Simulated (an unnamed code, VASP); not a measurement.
# Ta3Ti5N8 (random alloy of the rock-salt TiN-TaN line, x = 0.375) in two plane-wave programs, part 2 of 2

One calculation is typed for both programs; each brings its own data sets. How far apart do they land? Of the first pair: The structure shown is the start of the unnamed-code relaxation below; VASP solves that cell, so the two are compared at the walk's first step.

VASP 6.6.1 and the unnamed code.

So far: The structure; the unnamed code: relaxation, RPBE.

## (3) VASP: single point, RPBE, start cell, pair 1

Level of this step: RPBE, no spin polarisation; plane waves and PAW (Ti_sv, N, Ta_pv) (VASP).

The same cell, functional, mesh and smearing now go to VASP, with its own data sets.

Lines of VASP's logs that name or quote its potential files are left out.

Contents of INCAR:

```
SYSTEM = Ta3Ti5N8
PREC = Accurate
ENCUT = 520
EDIFF = 1E-06
NELM = 120
ISMEAR = -1
SIGMA = 0.05
LREAL = Auto
ALGO = Normal
GGA = RP
NBANDS = 312
LASPH = .TRUE.
LORBIT = 11
LWAVE = .FALSE.
LCHARG = .FALSE.
ISIF = 2
GGA_COMPAT = .FALSE.
KPAR = 8
```

Contents of POSCAR:

```
Ta3Ti5N8
1.0
    8.6275000000      0.0000000000      0.0000000000
    0.0000000000      8.6275000000      0.0000000000
    0.0000000000      0.0000000000      8.6275000000
Ti N Ta
20 32 12
Direct
    0.0037670241      0.9985743263      0.9987829615
    0.2500956245      0.2513474355      0.9974500145
    0.0020863518      0.9984236453      0.4997160243
    0.9984004636      0.2490756303      0.7484091568
    0.2482642712      0.2539206027      0.5001217039
    0.9995247754      0.7513648218      0.2519385685
    0.0003709070      0.5020341930      0.5007244277
    0.0005331788      0.7517705013      0.7494755143
    0.2527847001      0.7504259635      0.4991248913
    0.4991944364      0.0001043176      0.9985627354
    0.5009446537      0.2513822081      0.2474645030
    0.7508084613      0.2469545059      0.9999072733
    0.5037728195      0.2507794842      0.7472152999
    0.5012344248      0.5003187482      0.0001854535
    0.4992755723      0.7443639525      0.2524137931
    0.7496841495      0.4997160243      0.2500376702
    0.7505766445      0.7493132425      0.0011474935
    0.5050825848      0.4956012750      0.4984989858
    0.7470530281      0.5007244277      0.7511677775
    0.7512952767      0.7505650536      0.5006548826
    0.2475108664      0.0020052159      0.9946566213
    0.2494233555      0.2533874239      0.2452158795
    0.9974500145      0.9995943205      0.2479629093
    0.0026543031      0.2520892495      0.0011590843
    0.2478354100      0.9993856853      0.5012344248
    0.2480440452      0.2484381339      0.7499739206
    0.0017154448      0.9995595480      0.7479455230
    0.9985163721      0.2504433498      0.5048739496
    0.2491799478      0.4973514923      0.9991886410
    0.2521587946      0.7506577804      0.2520544770
    0.9993045494      0.5011301072      0.2498174442
    0.9967545639      0.7466473486      0.9988293248
    0.2453086062      0.4992871631      0.5019182846
    0.2495276731      0.7504259635      0.7509475514
    0.0008809041      0.5002839757      0.7526166329
    0.9985163721      0.7509823240      0.5001796581
    0.7516198203      0.9989568241      0.0028397566
    0.7503911910      0.2517183425      0.2477890467
    0.5007244277      0.0019588525      0.2480092727
    0.4962503622      0.2525992466      0.0009504491
    0.7545638945      0.9956882063      0.5028687337
    0.7520023182      0.2495856274      0.7485946103
    0.4985453492      0.0012054477      0.7473543900
    0.4997623877      0.2520081136      0.5017444219
    0.7514343669      0.5005389742      0.0015763547
    0.7550738916      0.7510170965      0.2497710808
    0.4973978557      0.4988003477      0.2476847291
    0.4996001159      0.7522920892      0.0004984063
    0.7520950449      0.5058591713      0.4994146624
    0.7493248334      0.7515850478      0.7492552883
    0.5029962330      0.4997392060      0.7485714286
    0.4998319328      0.7526861779      0.5008635178
    0.0040452043      0.2482410895      0.2507447117
    0.2492494929      0.9991075051      0.2526340191
    0.2474065488      0.0005447696      0.7538452622
    0.0002781802      0.5014314691      0.0006954506
    0.2482526804      0.5029035062      0.2511851637
    0.2526224283      0.7535207186      0.0050651985
    0.2504549406      0.5002839757      0.7484555201
    0.7493827876      0.0000811359      0.2468154158
    0.4999362504      0.9982034193      0.5029498696
    0.7471457549      0.0012749928      0.7518400464
    0.7518632280      0.2501072153      0.4995653434
    0.5000985222      0.7494755143      0.7530918574
```

Contents of KPOINTS:

```
Automatic mesh
0
Gamma
2 2 2
0 0 0
```

The projector-augmented-wave data sets are Ti_sv, N and Ta_pv (PBE family, release 64).

Command:

```
$ mpirun -np 8 vasp_std
```

Numbers of over 12 decimals in the logs are rounded to 6 here.

Output:

```text
[banner, memory and clock lines left out]
running    8 mpi-ranks, on    1 nodes
[...]
|                                                                             |
|           W    W    AA    RRRRR   N    N  II  N    N   GGGG   !!!           |
|           W    W   A  A   R    R  NN   N  II  NN   N  G    G  !!!           |
|           W    W  A    A  R    R  N N  N  II  N N  N  G       !!!           |
|           W WW W  AAAAAA  RRRRR   N  N N  II  N  N N  G  GGG   !            |
|           WW  WW  A    A  R   R   N   NN  II  N   NN  G    G                |
|           W    W  A    A  R    R  N    N  II  N    N   GGGG   !!!           |
|                                                                             |
|     For optimal performance we recommend to set                             |
|       NCORE = 2 up to number-of-cores-per-socket                            |
|     NCORE specifies how many cores store one orbital (NPAR=cpu/NCORE).      |
|     This setting can greatly improve the performance of VASP for DFT.       |
[...]
|                                                                             |
|     You enforced a specific xc type in the INCAR file but a different       |
|     [... a line on the potential file left out ...]
|     I HOPE YOU KNOW WHAT YOU ARE DOING!                                     |
|                                                                             |

 LDA part: xc-table for (Slater+PW92), standard interpolation
 POSCAR, INCAR and KPOINTS ok, starting setup
[...]
entering main loop
       N       E                     dE             d eps       ncg     rms          rms(c)
DAV:   1     0.849854149980E+04    0.84985E+04   -0.25501E+05  4992   0.206E+03
DAV:   2     0.937579412529E+03   -0.75610E+04   -0.73230E+04  4992   0.665E+02
DAV:   3    -0.571374097334E+03   -0.15090E+04   -0.14492E+04  6208   0.248E+02
DAV:   4    -0.747772801508E+03   -0.17640E+03   -0.17205E+03  7112   0.817E+01
[...]
DAV:  22    -0.625306561785E+03   -0.44825E-05   -0.10084E-05  6032   0.123E-02    0.706E-03
DAV:  23    -0.625306563796E+03   -0.20108E-05   -0.43150E-06  4504   0.994E-03    0.549E-03
DAV:  24    -0.625306564002E+03   -0.20621E-06   -0.18791E-06  3864   0.734E-03
   1 F= -.62530656E+03 E0= -.62518726E+03  d E =-.238600E+00
```

Hardware: 8 MPI ranks of AMD EPYC 7R43 (Zen 3), shared host.

From OUTCAR (step 3):

```text
  Total       28.9490107     28.1153392     28.6864690     -0.0290529     -0.3368780     -0.3071586
  in kB       72.2253086     70.1453694     71.5702894     -0.0724845     -0.8404819     -0.7663344
  external PRESSURE =      71.3136558 kB  Pullay stress =       0.0000000 kB

 POSITION                                       TOTAL-FORCE (eV/Angst)
 -----------------------------------------------------------------------------------
      0.03250      8.61520      8.61700        -0.585795     -0.005771     -0.057196
      2.15770      2.16850      8.60550         0.428189     -0.188374     -0.096533
      0.01800      8.61390      4.31130        -0.033271     -0.296216      0.104980
      8.61370      2.14890      6.45690        -0.002192      0.165010      0.218589
      2.14190      2.19070      4.31480         0.114445     -0.211031      0.097005
      8.62340      6.48240      2.17360        -0.247122     -0.082175      0.279735
      0.00320      4.33130      4.32000        -0.562674      0.356187      0.133713
      0.00460      6.48590      6.46610        -0.385601     -0.200351     -0.353023
      2.18090      6.47430      4.30620        -0.489143     -0.319062      0.026672
      4.30680      0.00090      8.61510         0.106331      0.474919      0.138207
      4.32190      2.16880      2.13500        -0.152929      0.390159     -0.118422
      6.47760      2.13060      8.62670        -0.402639      0.535779     -0.138585
      4.34630      2.16360      6.44660        -0.232286      0.368039      0.689237
      4.32440      4.31650      0.00160         0.458776     -0.356130      0.139512
[...]
-----------------------------------------------------------------------------------
    total drift:                                0.055884      0.041229     -0.021625

  FREE ENERGIE OF THE ION-ELECTRON SYSTEM (eV)
  ---------------------------------------------------
  free  energy   TOTEN  =      -625.3065640020 eV

  energy  without entropy=     -625.0679643540  energy(sigma->0) =     -625.18726418

[... 1 further part left out ...]
```

This run has no spin polarisation, so a moment on Ti, if there is one, isn't seen. The k-mesh is coarse for a metal.

## (4) Comparison

Known differences besides the potentials themselves: the data sets hold 556 valence electrons in the unnamed code (on its default PAW (the set named soft_2) files) and 532 in VASP; the cutoff is 420 eV in the unnamed code and 520 eV in VASP (PREC = Accurate, projectors in real space); the unnamed code makes its cores anew for this functional, VASP keeps those of its PBE data sets. Total energies have different zeros and are not compared.

Forces on 10 of the 64 atoms, those with the largest forces and the largest differences (eV/Å; atoms numbered as in POSCAR):

```
atom        unnamed x, y, z           VASP x, y, z
Ti14   0.418, -0.366, 0.136   0.459, -0.356, 0.140
Ti16  -0.231, 0.385, -0.023  -0.265, 0.363, -0.018
Ti17  -0.188, -0.161, 0.105  -0.180, -0.175, 0.136
 N21    0.400, 0.380, 1.158    0.400, 0.392, 1.172
 N22   0.724, -0.331, 0.451   0.738, -0.334, 0.453
 N43    0.013, 0.437, 1.031    0.013, 0.446, 1.045
 N52  0.136, -0.864, -0.302  0.136, -0.882, -0.314
Ta55  -0.058, 0.393, -1.008  -0.059, 0.396, -1.014
Ta61   0.038, 0.621, -0.947   0.038, 0.626, -0.954
Ta62   0.915, -0.205, 0.508   0.920, -0.205, 0.518
```

The forces differ by 9.9 meV/Å r.m.s., which is 2.5 % of the r.m.s. force of 0.389 eV/Å (both taken over all components).

## (5) the unnamed code: relaxation, RPBE

This run makes the geometry at which the two programs are then compared. The cell compared in this pair holds 654.62 Å³, against 642.18 Å³ for the pair before.

The structure compared here is the end of the unnamed-code relaxation.

This is the run of step 2 again, met here at its other cell.

## (6) VASP: single point, RPBE, relaxed cell, pair 2

The same cell, functional, mesh and smearing now go to VASP, with its own data sets.

INCAR, as its differences from that of step 3:

```diff
@@ -2,3 +2,3 @@
 PREC = Accurate
-ENCUT = 520
+ENCUT = 600
 EDIFF = 1E-06
```

Contents of POSCAR:

```
Ta3Ti5N8
1.0
    8.6830750000     -0.0080110000      0.0025650000
   -0.0080110000      8.6831120000      0.0025430000
    0.0025650000      0.0025430000      8.6824070000
Ti N Ta
20 32 12
Direct
    0.9977500000      0.0004250000      0.9990450000
    0.2546350000      0.2508050000      0.9987850000
    0.9996950000      0.9958650000      0.5014350000
    0.9978950000      0.2526050000      0.7501100000
    0.2500750000      0.2527500000      0.5011750000
    0.9951850000      0.7474750000      0.2537900000
    0.9964650000      0.5033450000      0.5016050000
    0.9945100000      0.7481550000      0.7463850000
    0.2457700000      0.7474050000      0.4987950000
    0.5030950000      0.0047300000      0.0014250000
    0.5030250000      0.2553150000      0.2464300000
    0.7471550000      0.2540350000      0.9986150000
    0.5023450000      0.2559900000      0.7538350000
    0.5077300000      0.4970550000      0.0015550000
    0.5048150000      0.7456850000      0.2501100000
    0.7466450000      0.5038550000      0.2501100000
    0.7502600000      0.7465800000      0.0013100000
    0.5039200000      0.5002400000      0.4989100000
    0.7504950000      0.5000050000      0.7501100000
    0.7534450000      0.7427700000      0.4986650000
    0.2502950000      0.0028350000      0.0000800000
    0.2529650000      0.2501350000      0.2500600000
    0.0003650000      0.9975350000      0.2501600000
    0.0010250000      0.2475300000      0.9978850000
    0.2476650000      0.0002050000      0.5001400000
    0.2503300000      0.2503300000      0.7500800000
    0.0001700000      0.0001700000      0.7501400000
    0.0029700000      0.2494750000      0.5023350000
    0.2536200000      0.4974000000      0.0001250000
    0.2501450000      0.7505100000      0.2525700000
    0.9978150000      0.5031450000      0.2530250000
    0.9986050000      0.7530600000      0.0000850000
    0.2500500000      0.5002650000      0.5001100000
    0.2470500000      0.7507950000      0.7470500000
    0.9982000000      0.5005000000      0.7478050000
    0.9999650000      0.7502200000      0.5000900000
    0.7502350000      0.0004500000      0.0001100000
    0.7473550000      0.2526850000      0.2471950000
    0.4999900000      0.0003550000      0.2476500000
    0.5002800000      0.2505350000      0.0001300000
    0.7531000000      0.9968800000      0.5000950000
    0.7500000000      0.2523000000      0.7524150000
    0.4997050000      0.0034500000      0.7531700000
    0.4974400000      0.2518950000      0.5001350000
    0.7483050000      0.5003200000      0.0001950000
    0.7500950000      0.7485900000      0.2502750000
    0.5019100000      0.5004050000      0.2499450000
    0.5017050000      0.7508700000      0.0023700000
    0.7501800000      0.5021950000      0.5000250000
    0.7522800000      0.7483000000      0.7498100000
    0.5022000000      0.4982200000      0.7504100000
    0.4996300000      0.7487950000      0.4978500000
    0.9979000000      0.2526000000      0.2501100000
    0.2497900000      0.0007100000      0.2501100000
    0.2469150000      0.0035850000      0.7501100000
    0.9949800000      0.5001400000      0.9992300000
    0.2532700000      0.5000600000      0.2529100000
    0.2502000000      0.7497300000      0.0007950000
    0.2498750000      0.4976600000      0.7473450000
    0.7504400000      0.9972300000      0.2473100000
    0.5007700000      0.0003000000      0.4994250000
    0.7528400000      0.0006250000      0.7528750000
    0.7503600000      0.2555200000      0.5009900000
    0.5040950000      0.7464050000      0.7501100000
```

KPOINTS is that of step 3.

Command:

```
$ mpirun -np 8 vasp_std
```

Output:

```text
[banner, memory and clock lines left out]
running    8 mpi-ranks, on    1 nodes
[...]
[... a notice as in an earlier step ...]

 [... a notice as in an earlier step ...]

 LDA part: xc-table for (Slater+PW92), standard interpolation
 POSCAR, INCAR and KPOINTS ok, starting setup
[...]
entering main loop
       N       E                     dE             d eps       ncg     rms          rms(c)
DAV:   1     0.892201313477E+04    0.89220E+04   -0.27753E+05  3744   0.226E+03
DAV:   2     0.102695534453E+04   -0.78951E+04   -0.76562E+04  3744   0.706E+02
DAV:   3    -0.554962085744E+03   -0.15819E+04   -0.15152E+04  4672   0.260E+02
DAV:   4    -0.747520017978E+03   -0.19256E+03   -0.18814E+03  5328   0.866E+01
[...]
DAV:  22    -0.626483142289E+03   -0.51506E-05   -0.14064E-05  4832   0.141E-02    0.685E-03
DAV:  23    -0.626483143643E+03   -0.13537E-05   -0.41225E-06  3408   0.883E-03    0.564E-03
DAV:  24    -0.626483143637E+03    0.60827E-08   -0.21951E-06  2936   0.751E-03
   1 F= -.62648314E+03 E0= -.62637630E+03  d E =-.213686E+00
```

Hardware: 8 MPI ranks of AMD EPYC 7R43 (Zen 3), shared host.

OUTCAR, selected parts (step 6):

```text
  Total        1.9226948      1.9227112      1.8968743      0.0032380      0.0001150      0.0001140
  in kB        4.7057872      4.7058273      4.6425916      0.0079249      0.0002815      0.0002791
  external PRESSURE =       4.6847353 kB  Pullay stress =       0.0000000 kB

 POSITION                                       TOTAL-FORCE (eV/Angst)
 -----------------------------------------------------------------------------------
      8.66610     -0.00176      8.67668         0.000791      0.000348      0.000903
      2.21157      2.17827      8.67315        -0.001898     -0.000090     -0.000764
      8.67373      8.64047      4.35876         0.000090      0.001898      0.000764
      8.66470      2.18731      6.51596         0.002363     -0.002363      0.000000
      2.17068      2.19393      4.35269        -0.000348     -0.000791     -0.000903
      8.63593      6.48308      2.20796         0.002664     -0.000729      0.000135
      8.64963      4.36389      4.35897         0.002094     -0.002325     -0.001649
      8.63133      6.49024      6.48487        -0.000106     -0.000304      0.000569
      2.12933      6.48910      4.33327         0.002341     -0.000218      0.000137
      4.36838      0.03704      0.01367         0.000218     -0.002341     -0.000137
      4.36639      2.21353      2.14155         0.000729     -0.002664     -0.000135
      6.48813      2.20237      8.67294         0.002325     -0.002094      0.001649
      4.36178      2.22068      6.54704         0.000304      0.000106     -0.000569
      4.40468      4.31192      0.01607        -0.000282      0.001506     -0.001678
[...]
-----------------------------------------------------------------------------------
    total drift:                                0.008920     -0.008905     -0.000013

  FREE ENERGIE OF THE ION-ELECTRON SYSTEM (eV)
  ---------------------------------------------------
  free  energy   TOTEN  =      -626.4831436365 eV

  energy  without entropy=     -626.2694575888  energy(sigma->0) =     -626.37630061

[... 1 further part left out ...]
```

The run ends at a pressure of 0.47 GPa, with forces up to 0.014 eV/Å.

## (7) Comparison

What differs besides the data sets and the points named for the pairs above, as far as they apply: the data sets hold 556 valence electrons in the unnamed code (on its default PAW (the set named soft_2) files) and 532 in VASP; the cutoff is 420 eV in the unnamed code and 600 eV in VASP (PREC = Accurate, projectors in real space). Total energies have different zeros and are not compared.

Both answers:

```
      quantity  unnamed  VASP  difference
pressure (GPa)    0.00  0.47       -0.47
```

The largest component of a force difference here is 10 meV/Å.

## (8) What came out

| Property | Result |
| --- | --- |
| r.m.s. force difference (single point, RPBE, start cell, pair 1) | 2.5 % of the r.m.s. force |
| difference in pressure (single point, RPBE, relaxed cell, pair 2) | -0.47 GPa |

In words: The r.m.s. force difference is 2.5 % of the r.m.s. force (single point, RPBE, start cell, pair 1), within the 3 % picked in this series as the mark of a large difference. The data sets hold unlike numbers of valence electrons (556 in the unnamed code and 532 in VASP), so part of the differences may come from the potentials. Such differences can come from data sets, numerical settings and the points named under the comparisons, not from the functional's error against experiment.

[Lines on the potential files, build, host, timing and source positions are cut from VASP's logs without a mark.]

[Logs are printed without paths, hosts, clocks, repeated set-up lines and the standing remarks that a program may print on its own settings, such as how far it seeks lower states.]

[Hosts, paths, dates, database ids (printed as entryN), source tags and the programs' standing remarks are cut or masked in the printed files.]

[VASP runs that did not converge can be left out without a line of their own.]
